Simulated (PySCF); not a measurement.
Gas-phase reaction: 3 ZnCH3 ⇌ 3 ZnH2 + C3H3 (propargyl)

Method: PySCF energies (xtb for GFN2) plus ideal-gas RRHO corrections (1 bar). † marks an energy on the PBE0/def2-TZVP geometry and frequencies; other levels use their own. CCSD(T) freezes the core. Open shells (unrestricted): ZnCH3 (multiplicity 2), C3H3 (propargyl) (multiplicity 2); the rest are closed-shell singlets. GFN2 has no spin-polarisation term. Zn: all electrons, no relativistic terms. ZnCH3, ZnH2: computed as isolated molecules; such fragments, hydroxides, amides, oligomers or adducts are transient or little studied in the gas. CCSD(T) isn't extrapolated to the basis-set limit; its ΔH°(298 K) is 165.9 kJ in def2-SVP and 172.5 kJ in def2-TZVPP. The harmonic model lacks anharmonicity and excited electronic states, which grow with temperature; levels with a mode under 35 cm⁻¹ are left out. Warning, large T1 diagnostic: C3H3 (propargyl) (CCSD(T)/def2-SVP†). Warning, spin contamination: C3H3 (propargyl) (CCSD(T)/def2-SVP†, HF/def2-TZVP†).

```json
[
 {"level": "BLYP/def2-TZVP†", "ΔE electronic, kJ": "208", "ΔH°(298 K), kJ": "145", "ΔS°(298 K), J/K": "93", "ΔG°(600 K), kJ": "87"},
 {"level": "CCSD(T)/def2-SVP†", "ΔE electronic, kJ": "228", "ΔH°(298 K), kJ": "166", "ΔS°(298 K), J/K": "93", "ΔG°(600 K), kJ": "107"},
 {"level": "GFN2-xTB", "ΔE electronic, kJ": "-129", "ΔH°(298 K), kJ": "-199", "ΔS°(298 K), J/K": "91", "ΔG°(600 K), kJ": "-257"},
 {"level": "HF/def2-TZVP†", "ΔE electronic, kJ": "252", "ΔH°(298 K), kJ": "190", "ΔS°(298 K), J/K": "93", "ΔG°(600 K), kJ": "131"},
 {"level": "r2SCAN/def2-TZVP†", "ΔE electronic, kJ": "230", "ΔH°(298 K), kJ": "167", "ΔS°(298 K), J/K": "93", "ΔG°(600 K), kJ": "108"}
]
```
ΔH° is lowest at GFN2-xTB and highest at HF/def2-TZVP†. No reference value is set beside these.
